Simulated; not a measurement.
Species: C8H7AlS, SMILES `C1=[CH][AlH][C](c2cccs2)=C1` with one electron removed (charge 1, multiplicity 2).

Q: Give a relaxed geometry from PBE0-D3(BJ)/def2-SVP.

A: One answer among several that fit: the end point of this relaxation, one of several conformers (outside a Z-matrix the atoms follow the SMILES, hydrogens last).
Z-matrix (Å, degrees):
```
C
C 1 1.3961
C 1 1.4056 2 123.80
H 3 1.0979 1 122.16 2 0.01
C 2 1.4174 1 126.59 3 -180.00
C 5 1.3882 2 113.46 1 179.99
H 6 1.0903 5 125.09 2 -180.00
H 5 1.0919 6 124.45 7 0.00
C 6 1.3968 7 123.04 5 179.99
H 9 1.0923 6 126.50 7 0.00
C 3 1.4361 4 118.52 1 179.99
C 11 1.3805 3 119.72 4 180.00
H 12 1.0936 11 118.87 3 -180.00
H 11 1.0963 12 122.28 13 -0.01
S 9 1.6931 10 119.83 6 179.98
Al 12 1.9599 13 134.61 11 179.98
H 16 1.5674 12 139.61 13 0.06
```
